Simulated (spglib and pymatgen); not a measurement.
**Co5B2P in I4/mcm**

Space group I4/mcm (No. 140); a = b = 5.367 Å, c = 10.256 Å, α = β = γ = 90.00°

```csv
atom,site,symmetry,x,y,z
Co,4c,4/m..,0.0000,0.0000,0.0000
Co,16l,..m,0.3297,0.1703,0.1398
B,8h,m.2m,0.1220,0.3780,0.0000
P,4a,422,0.0000,0.0000,0.2500
```

### Question
List all atoms of the conventional cell.

### Answer
32 atoms, in fractional coordinates:

```csv
atom,x,y,z
Co,0.0000,0.0000,0.0000
Co,0.0000,0.0000,0.5000
Co,0.5000,0.5000,0.0000
Co,0.5000,0.5000,0.5000
Co,0.1703,0.3297,0.3602
Co,0.1703,0.3297,0.6398
Co,0.1703,0.6703,0.1398
Co,0.1703,0.6703,0.8602
Co,0.3297,0.1703,0.1398
Co,0.3297,0.1703,0.8602
Co,0.3297,0.8297,0.3602
Co,0.3297,0.8297,0.6398
Co,0.6703,0.1703,0.3602
Co,0.6703,0.1703,0.6398
Co,0.6703,0.8297,0.1398
Co,0.6703,0.8297,0.8602
Co,0.8297,0.3297,0.1398
Co,0.8297,0.3297,0.8602
Co,0.8297,0.6703,0.3602
Co,0.8297,0.6703,0.6398
B,0.1220,0.3780,0.0000
B,0.1220,0.6220,0.5000
B,0.3780,0.1220,0.5000
B,0.3780,0.8780,0.0000
B,0.6220,0.1220,0.0000
B,0.6220,0.8780,0.5000
B,0.8780,0.3780,0.5000
B,0.8780,0.6220,0.0000
P,0.0000,0.0000,0.2500
P,0.0000,0.0000,0.7500
P,0.5000,0.5000,0.2500
P,0.5000,0.5000,0.7500
```

Structure: Materials Project mp-1188319, relaxed with DFT. By spglib and pymatgen, symprec 0.01 Å.
